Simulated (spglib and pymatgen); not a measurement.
# AlPd₅: a form to analyse

The cell below is in an arbitrary setting: basis, origin, orientation and order of atoms are not standard.

```
CELL_PARAMETERS angstrom
    -10.81613    -4.00297     8.13279
      0.00000     4.00297     8.13279
      0.00000     0.00000    -8.13279
ATOMIC_POSITIONS crystal
  Al 0.12333 0.07770 0.06778
  Al 0.28167 0.73604 0.10998
  Al 0.78167 0.23604 0.38446
  Al 0.62333 0.57770 0.79330
  Pd 0.99969 0.45406 0.14947
  Pd 0.27207 0.72644 0.40550
  Pd 0.65903 0.61340 0.53389
  Pd 0.74597 0.20034 0.64387
  Pd 0.53821 0.99258 0.96482
  Pd 0.01804 0.47241 0.85626
  Pd 0.13293 0.08730 0.77226
  Pd 0.15903 0.11340 0.46999
  Pd 0.51804 0.97241 0.58366
  Pd 0.49969 0.95406 0.21705
  Pd 0.88696 0.84133 0.59410
  Pd 0.40531 0.35968 0.02829
  Pd 0.77207 0.22644 0.05054
  Pd 0.63293 0.58730 0.12722
  Pd 0.86679 0.82116 0.21294
  Pd 0.36679 0.32116 0.62198
  Pd 0.38696 0.34133 0.32150
  Pd 0.90531 0.85968 0.96071
  Pd 0.03821 0.49258 0.55578
  Pd 0.24597 0.70034 0.70777
```

Problem. Reduce this cell to its standard setting and name the space group.

Solution. Orthorhombic, point group mmm, Pearson symbol oP24; the primitive cell holds 24 atoms. Sites, in one of the equivalent choices of origin:

Space group Pnma (No. 62); a = 10.816 Å, b = 4.003 Å, c = 8.133 Å, α = 90.00°, β = 90.00°, γ = 90.00°

```json
[
 {"atom": "Al", "site": "4c", "symmetry": ".m.", "x": "0.0792", "y": "0.2500", "z": "0.8872"},
 {"atom": "Pd", "site": "4c", "symmetry": ".m.", "x": "0.0435", "y": "0.2500", "z": "0.2181"},
 {"atom": "Pd", "site": "4c", "symmetry": ".m.", "x": "0.2972", "y": "0.2500", "z": "0.2162"},
 {"atom": "Pd", "site": "4c", "symmetry": ".m.", "x": "0.1643", "y": "0.7500", "z": "0.0455"},
 {"atom": "Pd", "site": "4c", "symmetry": ".m.", "x": "0.0696", "y": "0.2500", "z": "0.5725"},
 {"atom": "Pd", "site": "4c", "symmetry": ".m.", "x": "0.1845", "y": "0.7500", "z": "0.3863"}
]
```

Structure: Materials Project mp-605663, relaxed with DFT. Worked out with spglib and pymatgen to 0.01 Å.
